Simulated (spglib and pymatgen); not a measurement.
This cell was written in a non-standard basis with a shifted origin.

```yaml
crystal:
  lattice:
    - [-0.90343, -2.03641, -4.78201]
    - [4.87564, 1.26587, -1.46019]
    - [4.09773, -1.67226, 2.81401]
  atoms:
    - { symbol: Al, position: [0.66616, 0.21233, 0.75107] }
    - { symbol: Fe, position: [0.16616, 0.21233, 0.75107] }
    - { symbol: Fe, position: [0.16616, 0.21233, 0.25107] }
    - { symbol: Fe, position: [0.16616, 0.71233, 0.25107] }
    - { symbol: Ho, position: [0.79934, 0.83460, 0.50652] }
    - { symbol: Ho, position: [0.53298, 0.59005, 0.99562] }
```

### Question
What is the symmetry of this crystal? Give space group, standard cell and sites.

### Answer
Trigonal, point group -3m, Pearson symbol hR6; the primitive cell holds 6 atoms. Sites, in one of the equivalent choices of origin:

Space group R-3m, hexagonal axes (No. 166); a = b = 5.245 Å, c = 12.960 Å, α = β = 90.00°, γ = 120.00°

```
atom  site  symmetry       x       y       z
----  ----  --------  ------  ------  ------
Ho      6c        3m  0.0000  0.0000  0.3777
Al      3a       -3m  0.0000  0.0000  0.0000
Fe      9d      .2/m  0.5000  0.5000  0.5000
```

Coordinates from mp-1223966 of the Materials Project (computed, not measured). (spglib and pymatgen; tolerance 0.01 Å.)
